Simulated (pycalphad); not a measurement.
Source of the numbers: pycalphad with the COST 507 light-alloy database (1999); pressure 1 atm. The database dates from 1999; later assessments differ in places, in temperatures and in the compounds included. Amounts are mole fractions of atoms.

Q: Give the equilibrium state of Al-4.44Cu-3.55Li (at.%) at 660 K.

A: fcc, fraction 0.866, with 0.43 Cu, 2.3 Li at.%; ALCULI_TB, fraction 0.104, with 32.0 Cu, 8.0 Li at.%; ALCULI_T1, fraction 0.030, with 25.0 Cu, 25.0 Li at.%.

Q: Give the equilibrium state of Al-4.44Cu-3.55Li (at.%) at 860 K.

A: fcc, fraction 0.651, with 1.0 Cu, 2.9 Li at.%; liquid, fraction 0.349, with 10.8 Cu, 4.8 Li at.%.

Database names, with the compositions (at.%) that they take in these runs: ALCULI_TB: Al 60 Cu 32 Li 8; ALCULI_T1: Al 50 Cu 25 Li 25.
